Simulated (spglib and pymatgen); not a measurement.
# Ni₃P₂H₁₆O₁₆ in C2/m

Space group C2/m (No. 12); a = 10.0154 Å, b = 13.1690 Å, c = 4.6521 Å, α = γ = 90.00°, β = 104.90°

| atom | site | symmetry | x | y | z |
|---|---|---|---|---|---|
| Ni | 2c | 2/m | 0.5000 | 0.5000 | 0.5000 |
| Ni | 4h | 2 | 0.5000 | 0.1112 | 0.5000 |
| H | 8j | 1 | 0.1219 | 0.0824 | 0.1374 |
| H | 8j | 1 | 0.1851 | 0.1300 | 0.4573 |
| H | 8j | 1 | 0.3705 | 0.1944 | 0.0202 |
| H | 8j | 1 | 0.4561 | 0.2819 | 0.2295 |
| P | 4i | m | 0.1869 | 0.5000 | 0.1139 |
| O | 4i | m | 0.3443 | 0.5000 | 0.1130 |
| O | 4i | m | 0.3970 | 0.0000 | 0.2168 |
| O | 8j | 1 | 0.1597 | 0.4005 | 0.2705 |
| O | 8j | 1 | 0.0951 | 0.1168 | 0.3077 |
| O | 8j | 1 | 0.3942 | 0.2235 | 0.2252 |

**Question.** Decompose the zone-centre vibrations into irreducible representations and say which are IR or Raman active.

**Answer.** Point group 2/m, 37 atoms in the primitive cell, 111 modes. Γ = 28Ag + 26Bg + 26Au + 31Bu. Acoustic: Au + 2Bu. IR active: 25Au + 29Bu. Raman active: 28Ag + 26Bg. Silent: none. (Labels as in phonopy's character tables, standard setting.)

Coordinates from mp-1198584 of the Materials Project (computed, not measured). Analysis: spglib and pymatgen, 0.01 Å.
